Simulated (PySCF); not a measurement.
Gas-phase reaction: 2 MgH₂ + F₂ ⇌ 2 MgF + 2 H₂

Energies from PySCF, thermal terms from the rigid-rotor harmonic-oscillator model, ideal gas at 1 bar. † marks an energy on the PBE0/def2-TZVP geometry and frequencies; other levels use their own. CCSD(T) freezes the core. 6-31G* has spherical d functions here. Open shells (unrestricted): MgF (multiplicity 2); the rest are closed-shell singlets. B3LYP is the form with VWN-RPA correlation. For Mg the outer core is correlated in a valence basis, which is rough. MgH₂: computed as isolated molecules; such fragments, hydroxides, amides, oligomers or adducts are transient or little studied in the gas. CCSD(T) isn't extrapolated to the basis-set limit; its ΔH°(298 K) is -728.7 kJ in def2-SVP and -725.6 kJ in def2-TZVPP. The harmonic model lacks anharmonicity and excited electronic states, which grow with temperature; levels with a mode under 35 cm⁻¹ are left out.

ΔH° and ΔS° at 298 K: B3LYP/def2-TZVP† -728 kJ, 113 J/K; BLYP/def2-TZVP† -714 kJ, 113 J/K; CCSD(T)/def2-SVP† -729 kJ, 113 J/K; HF/6-31G* -815 kJ, 112 J/K; HF/def2-TZVP† -826 kJ, 113 J/K.

With the heat capacities included, give log10 K (1 bar) at 500, 600, 1000, 1600, 2500 K from B3LYP/def2-TZVP†, BLYP/def2-TZVP†, CCSD(T)/def2-SVP†, HF/6-31G*, HF/def2-TZVP†.


| T (K) | B3LYP/def2-TZVP† | BLYP/def2-TZVP† | CCSD(T)/def2-SVP† | HF/6-31G* | HF/def2-TZVP† |
|---|---|---|---|---|---|
| 500 | 82.0 | 80.6 | 82.0 | 91.1 | 92.2 |
| 600 | 69.4 | 68.1 | 69.4 | 76.9 | 77.9 |
| 1000 | 44.0 | 43.3 | 44.0 | 48.5 | 49.1 |
| 1600 | 29.6 | 29.1 | 29.6 | 32.4 | 32.8 |
| 2500 | 20.8 | 20.5 | 20.8 | 22.6 | 22.8 |
